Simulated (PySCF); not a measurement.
C3H9O (SMILES CC(C)[OH2+]), charge +1, singlet, at a GFN2-xTB geometry. Base run: PySCF with MP2/3-21G.

Here is a job for PySCF.
```python
from pyscf import gto, scf, mp

mol = gto.Mole()
mol.atom = '''
    O     0.087154    1.336856   -0.196317
    C    -0.002835   -0.066025    0.396562
    H     0.929221    1.770371    0.054714
    H     0.008500    0.043525    1.485084
    C    -1.312460   -0.634314   -0.089685
    C     1.217392   -0.800654   -0.099291
    H    -1.332301   -0.680982   -1.175262
    H     1.222744   -0.848978   -1.184963
    H    -2.160801   -0.052433    0.263114
    H     2.137261   -0.335034    0.246794
    H    -1.426980   -1.644649    0.292330
    H     1.201525   -1.817475    0.282350
    H    -0.688980    1.876769    0.060858
'''
mol.basis = '3-21g'
mol.charge = 1
mol.spin = 0
mol.verbose = 3
mol.build()

mf = scf.RHF(mol)
mf.kernel()

pt = mp.MP2(mf, frozen=4)
pt.kernel()
print('E(MP2) = %.10f' % pt.e_tot)
mf.analyze()
```

Variants of this job, named by their change:

```json
[
 {"change": "base", "basis functions": "54", "E (Eh)": "-192.77279", "MP2 correlation (Eh)": "-0.39317", "SCF-reference HOMO (eV)": "-18.74", "SCF-reference HOMO-LUMO gap (eV)": "18.02"},
 {"change": "basis = STO-3G", "basis functions": "29", "E (Eh)": "-191.31099", "MP2 correlation (Eh)": "-0.19994", "SCF-reference HOMO (eV)": "-18.32", "SCF-reference HOMO-LUMO gap (eV)": "22.04"},
 {"change": "basis = 6-31G", "basis functions": "54", "E (Eh)": "-193.75194", "MP2 correlation (Eh)": "-0.39449", "SCF-reference HOMO (eV)": "-18.78", "SCF-reference HOMO-LUMO gap (eV)": "17.29"},
 {"change": "basis = pcseg-0", "basis functions": "54", "E (Eh)": "-193.26321", "MP2 correlation (Eh)": "-0.39914", "SCF-reference HOMO (eV)": "-18.91", "SCF-reference HOMO-LUMO gap (eV)": "17.13"},
 {"change": "basis = 6-31G*", "basis functions": "74", "E (Eh)": "-193.99393", "MP2 correlation (Eh)": "-0.56566", "SCF-reference HOMO (eV)": "-18.85", "SCF-reference HOMO-LUMO gap (eV)": "17.51"},
 {"change": "basis = def2-SV(P)", "basis functions": "74", "E (Eh)": "-193.81830", "MP2 correlation (Eh)": "-0.56351", "SCF-reference HOMO (eV)": "-18.97", "SCF-reference HOMO-LUMO gap (eV)": "17.00"},
 {"change": "basis = 6-31+G*", "basis functions": "90", "E (Eh)": "-194.00121", "MP2 correlation (Eh)": "-0.57011", "SCF-reference HOMO (eV)": "-18.87", "SCF-reference HOMO-LUMO gap (eV)": "15.91"},
 {"change": "basis = def2-SVP", "basis functions": "101", "E (Eh)": "-193.91945", "MP2 correlation (Eh)": "-0.62122", "SCF-reference HOMO (eV)": "-18.89", "SCF-reference HOMO-LUMO gap (eV)": "17.01"},
 {"change": "basis = 6-31G**", "basis functions": "101", "E (Eh)": "-194.07050", "MP2 correlation (Eh)": "-0.61667", "SCF-reference HOMO (eV)": "-18.81", "SCF-reference HOMO-LUMO gap (eV)": "17.51"},
 {"change": "basis = cc-pVDZ", "basis functions": "101", "E (Eh)": "-194.07650", "MP2 correlation (Eh)": "-0.62163", "SCF-reference HOMO (eV)": "-18.80", "SCF-reference HOMO-LUMO gap (eV)": "17.00"},
 {"change": "basis = pc-1", "basis functions": "101", "E (Eh)": "-194.00725", "MP2 correlation (Eh)": "-0.62312", "SCF-reference HOMO (eV)": "-18.92", "SCF-reference HOMO-LUMO gap (eV)": "16.78"},
 {"change": "basis = pcseg-1", "basis functions": "101", "E (Eh)": "-194.00501", "MP2 correlation (Eh)": "-0.62299", "SCF-reference HOMO (eV)": "-18.92", "SCF-reference HOMO-LUMO gap (eV)": "16.72"},
 {"change": "basis = 6-311G**", "basis functions": "126", "E (Eh)": "-194.15450", "MP2 correlation (Eh)": "-0.65993", "SCF-reference HOMO (eV)": "-18.82", "SCF-reference HOMO-LUMO gap (eV)": "16.57"}
]
```

Totals compare only among sets that treat the same electrons; sets with core potentials leave the core out.
